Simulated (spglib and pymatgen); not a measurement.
**GdTl3 in Pm-3m**

Space group Pm-3m (No. 221); a = 4.748 Å, b = 4.748 Å, c = 4.748 Å, α = 90.00°, β = 90.00°, γ = 90.00°

```csv
atom,site,symmetry,x,y,z
Gd,1a,m-3m,0.0000,0.0000,0.0000
Tl,3c,4/mm.m,0.0000,0.5000,0.5000
```

The cell is strained by +3 % along [100]; perpendicular directions and fractional coordinates are kept.

What space group results, and how do the sites split?

Tetragonal, point group 4/mmm (order 16, from 48), Pearson symbol tP4. Sites in one of the equivalent settings:

Space group P4/mmm (No. 123); a = b = 4.748 Å, c = 4.890 Å, α = β = γ = 90.00°

```csv
atom,site,symmetry,x,y,z
Gd,1a,4/mmm,0.0000,0.0000,0.0000
Tl,1c,4/mmm,0.5000,0.5000,0.0000
Tl,2e,mmm.,0.0000,0.5000,0.5000
```

The structure is the DFT-relaxed one (GGA, GGA+U or r2SCAN) of Materials Project entry mp-20503. Worked out with spglib and pymatgen to 0.01 Å.
